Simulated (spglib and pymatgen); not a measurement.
This cell was written in a non-standard basis with a shifted origin.

```cif
data_Fe8N4Ta16
_chemical_formula_sum 'Fe8 N4 Ta16'
_space_group_name_H-M_alt 'P 1'
_space_group_IT_number 1
_cell_length_a 11.62112
_cell_length_b 8.21737
_cell_length_c 8.21737
_cell_angle_alpha 60.000
_cell_angle_beta 135.000
_cell_angle_gamma 90.000
loop_
_space_group_symop_operation_xyz
  'x, y, z'
loop_
_atom_site_label
_atom_site_type_symbol
_atom_site_fract_x
_atom_site_fract_y
_atom_site_fract_z
_atom_site_occupancy
Fe1 Fe 0.25524 0.58789 0.83991 1
Fe2 Fe 0.90276 0.58789 0.48743 1
Fe3 Fe 0.97652 0.44037 0.13495 1
Fe4 Fe 0.32900 0.08789 0.83991 1
Fe5 Fe 0.32900 0.08789 0.48743 1
Fe6 Fe 0.32900 0.44037 0.48743 1
Fe7 Fe 0.90276 0.94037 0.48743 1
Fe8 Fe 0.90276 0.94037 0.13495 1
N1 N 0.11588 0.01413 0.98743 1
N2 N 0.61588 0.51413 0.98743 1
N3 N 0.61588 0.01413 0.48743 1
N4 N 0.61588 0.51413 0.48743 1
Ta1 Ta 0.55254 0.26413 0.48743 1
Ta2 Ta 0.11588 0.51413 0.98743 1
Ta3 Ta 0.30254 0.76413 0.48743 1
Ta4 Ta 0.55254 0.26413 0.11075 1
Ta5 Ta 0.92922 0.26413 0.86411 1
Ta6 Ta 0.11588 0.51413 0.48743 1
Ta7 Ta 0.11588 0.01413 0.48743 1
Ta8 Ta 0.55254 0.64081 0.11075 1
Ta9 Ta 0.92922 0.88745 0.86411 1
Ta10 Ta 0.67922 0.76413 0.48743 1
Ta11 Ta 0.67922 0.38745 0.86411 1
Ta12 Ta 0.67922 0.76413 0.86411 1
Ta13 Ta 0.92922 0.26413 0.48743 1
Ta14 Ta 0.30254 0.14081 0.11075 1
Ta15 Ta 0.30254 0.76413 0.11075 1
Ta16 Ta 0.61588 0.01413 0.98743 1
```

Problem. What is the symmetry of this crystal? Give space group, standard cell and sites.

Solution. Cubic, point group m-3m, Pearson symbol cF112; the primitive cell holds 28 atoms. Sites, in one of the equivalent choices of origin:

Space group Fd-3m, origin choice 1 (No. 227); a = 11.6211 Å, b = 11.6211 Å, c = 11.6211 Å, α = 90.00°, β = 90.00°, γ = 90.00°

| atom | site | symmetry | x | y | z |
|---|---|---|---|---|---|
| Ta | 16c | .-3m | 0.1250 | 0.1250 | 0.1250 |
| Ta | 48f | 2.mm | 0.0000 | 0.0000 | 0.3117 |
| Fe | 32e | .3m | 0.3381 | 0.3381 | 0.3381 |
| N | 16d | .-3m | 0.6250 | 0.6250 | 0.6250 |

The structure is the DFT-relaxed one (GGA, GGA+U or r2SCAN) of Materials Project entry mp-1193073. (spglib and pymatgen; tolerance 0.01 Å.)
